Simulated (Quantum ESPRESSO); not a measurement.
```
CELL_PARAMETERS angstrom
      3.96738     0.00000     0.00000
     -3.96738     3.96738     0.00000
      0.00000     0.00000    21.93100
ATOMIC_POSITIONS crystal
  Ge 0.00000 0.50000 0.33827
  Ge 0.50000 0.50000 0.27359
  Ge 0.00000 0.00000 0.46766
  Ge 0.50000 0.00000 0.40297
  Ge 0.00000 0.50000 0.59704
  Ge 0.50000 0.50000 0.53235
  Ge 0.00000 0.00000 0.72642
  Ge 0.50000 0.00000 0.66173
```

Method of the run: PBE, PSlibrary PAW (PBE) pseudopotentials (plane waves; Quantum ESPRESSO).

The set-up and first iterations of a Quantum ESPRESSO log for a (100) slab of Ge (cut from a parent of space group no. 227; 8 atoms in the cell):

```
     Message from routine setup:
     using ibrav=0 with symmetry is DISCOURAGED, use correct ibrav instead
     G-vector sticks info
     --------------------
     sticks:   dense  smooth     PW     G-vecs:    dense   smooth      PW
     Sum         797     545    169                94885    51745    8777

     bravais-lattice index     =            0
     lattice parameter (alat)  =       7.4973  a.u.
     unit-cell volume          =    2329.5007 (a.u.)^3
     number of atoms/cell      =            8
     number of atomic types    =            1
     number of electrons       =        32.00
     number of Kohn-Sham states=           20
     kinetic-energy cutoff     =      30.0000  Ry
     charge density cutoff     =     180.0000  Ry
     scf convergence threshold =      1.0E-10
     mixing beta               =       0.3000
     number of iterations used =            8  local-TF  mixing
     Exchange-correlation= SLA  PW   PBX  PBC
   [... lines left out ...]
     Q(r) pseudized with 0 coefficients

     atomic species   valence    mass     pseudopotential
     Ge                4.00    72.63000     Ge( 1.00)

      8 Sym. Ops., with inversion, found ( 4 have fractional translation)

   Cartesian axes

     site n.     atom                  positions (alat units)
         1        Ge     tau(   1) = (  -0.5000000   0.5000000   1.8699260  )
         2        Ge     tau(   2) = (   0.0000000   0.5000000   1.5123308  )
         3        Ge     tau(   3) = (   0.0000000   0.0000000   2.5851330  )
         4        Ge     tau(   4) = (   0.5000000   0.0000000   2.2275378  )
         5        Ge     tau(   5) = (  -0.5000000   0.5000000   3.3003124  )
         6        Ge     tau(   6) = (   0.0000000   0.5000000   2.9427227  )
         7        Ge     tau(   7) = (   0.0000000   0.0000000   4.0154972  )
         8        Ge     tau(   8) = (   0.5000000   0.0000000   3.6579020  )

     number of k points=   100  Marzari-Vanderbilt smearing, width (Ry)=  0.0100

     Number of k-points >= 100: set verbosity='high' to print them.

     Dense  grid:    94885 G-vectors     FFT dimensions: (  36,  48, 180)

     Smooth grid:    51745 G-vectors     FFT dimensions: (  30,  40, 150)

     Initial potential from superposition of free atoms

     starting charge      31.9940, renormalised to      32.0000

     negative rho (up, down):  1.054E-04 0.000E+00
     Self-consistent Calculation

     iteration #  1     ecut=    30.00 Ry     beta= 0.30

     Threshold (ethr) on eigenvalues was too large:
     Diagonalizing with lowered threshold

     negative rho (up, down):  7.334E-07 0.000E+00

     total energy              =   -1312.74652209 Ry
     estimated scf accuracy    <       0.19945327 Ry

     iteration #  2     ecut=    30.00 Ry     beta= 0.30

     total energy              =   -1312.71573552 Ry
     estimated scf accuracy    <       0.12936995 Ry

     iteration #  3     ecut=    30.00 Ry     beta= 0.30

     total energy              =   -1312.72701668 Ry
     estimated scf accuracy    <       0.00701921 Ry
```

Problem. Will this run converge, and how will it end?

Solution. The run converged in 26 iterations. Convergence of the loop says nothing yet on basis, mesh or lower states. It ends on: free energy E − TS -17860.5656 eV; Fermi level (on the code's own zero) 0.38 eV; pressure averaged over the cell with its vacuum 2.07 GPa; largest force (vector length) 0.633 eV/Å. The log goes on:

```
   [... 21 blocks of this kind left out ...]

     iteration # 25     ecut=    30.00 Ry     beta= 0.30

     negative rho (up, down):  1.263E-04 0.000E+00

     total energy              =   -1312.72735599 Ry
     estimated scf accuracy    <          2.0E-10 Ry

     iteration # 26     ecut=    30.00 Ry     beta= 0.30

     negative rho (up, down):  1.261E-04 0.000E+00
     End of self-consistent calculation

     Number of k-points >= 100: set verbosity='high' to print the bands.

     the Fermi energy is     0.3823 ev

!    total energy              =   -1312.72735601 Ry
     estimated scf accuracy    <          8.4E-11 Ry
     smearing contrib. (-TS)   =       0.00048424 Ry
     internal energy E=F+TS    =   -1312.72784025 Ry

     convergence has been achieved in  26 iterations

     negative rho (up, down):  1.261E-04 0.000E+00

     Forces acting on atoms (cartesian axes, Ry/au):

     atom    1 type  1   force =     0.00000000    0.00000000    0.00408102
     atom    2 type  1   force =     0.00000000    0.00000000   -0.02462410
     atom    3 type  1   force =     0.00000000    0.00000000    0.00080059
     atom    4 type  1   force =     0.00000000   -0.00000000    0.00011276
     atom    5 type  1   force =     0.00000000    0.00000000   -0.00011276
   [... lines left out ...]

     Total force =     0.035317     Total SCF correction =     0.000014

     negative rho (up, down):  1.261E-04 0.000E+00
          total   stress  (Ry/bohr**3)                   (kbar)     P=       20.71
   0.00018100   0.00000000   0.00000000           26.63        0.00        0.00
   0.00000000   0.00006950   0.00000000            0.00       10.22        0.00
   0.00000000   0.00000000   0.00017192            0.00        0.00       25.29

   JOB DONE.
```

For comparison: a first run was changed to give this one (K_POINTS: automatic 8 8 1 0 0 0 → automatic 18 18 1 0 0 0), and from it to this one the free energy goes down by 2.2 meV/atom and the largest force goes from 0.588 to 0.633 eV/Å.

The starting cell comes from a database of computed structures (which also holds hypothetical and non-ambient phases and stackings), without a prior relaxation at this level. The slab is cut from that crystal, and its faces are unrelaxed. Its lattice was rescaled in the plane by a random factor within 2.5 % of one. Spin polarisation is off, though cut faces can carry moments; the slab shows no gap.

The run was DFT, PBE, plane waves, PSlibrary PAW (PBE) pseudopotentials. Main settings of its input:

```
key                                       value
-----------  ----------------------------------
ecutwfc                                   30 Ry
ecutrho                                  180 Ry
occupations                            smearing
smearing                                   cold
degauss                            0.0099958 Ry
mixing_mode                            local-TF
potentials   {Ge: Ge.pbe-n-kjpaw_psl.1.0.0.UPF}
K_POINTS                automatic 18 18 1 0 0 0
conv_thr                               1e-10 Ry
mixing_beta                                 0.3
```
